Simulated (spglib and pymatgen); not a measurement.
Simulated powder pattern, Cu Kα, λ = 1.54184 Å (kinematic, ideal powder, no thermal factors, no anomalous dispersion; the 14 strongest lines at most, above 1 %, up to 2θ = 90°):

```tsv
2θ (°)	I/Imax (%)
31.55	28
31.61	100
32.76	87
35.09	20
35.78	17
39.35	44
40.58	28
43.08	22
43.27	13
51.28	14
53.73	15
57.80	19
66.53	11
71.29	16
```

### Question
Pick the candidate that matches the pattern.
A. CeAgSn, P6₃mc (No. 186), a = b = 4.7988 Å, c = 7.7704 Å, α = β = 90.00°, γ = 120.00°
B. DyAgSn, P6₃mc (No. 186), a = b = 4.6948 Å, c = 7.4114 Å, α = β = 90.00°, γ = 120.00°
C. Dy3(AgSn)4, Immm (No. 71), a = 4.5799 Å, b = 7.4060 Å, c = 15.3456 Å, α = β = γ = 90.00°
D. HoAgSn, P6₃mc (No. 186), a = b = 4.6872 Å, c = 7.3827 Å, α = β = 90.00°, γ = 120.00°

### Answer
C, Dy3(AgSn)4, Immm (No. 71), a = 4.5799 Å, b = 7.4060 Å, c = 15.3456 Å, α = β = γ = 90.00°

Other candidates: HoAgSn, DFT-relaxed, Materials Project mp-4311; DyAgSn, DFT-relaxed, Materials Project mp-21198; CeAgSn, DFT-relaxed, Materials Project mp-31420.

Coordinates from mp-22808 of the Materials Project (computed, not measured). (spglib and pymatgen; tolerance 0.01 Å.)
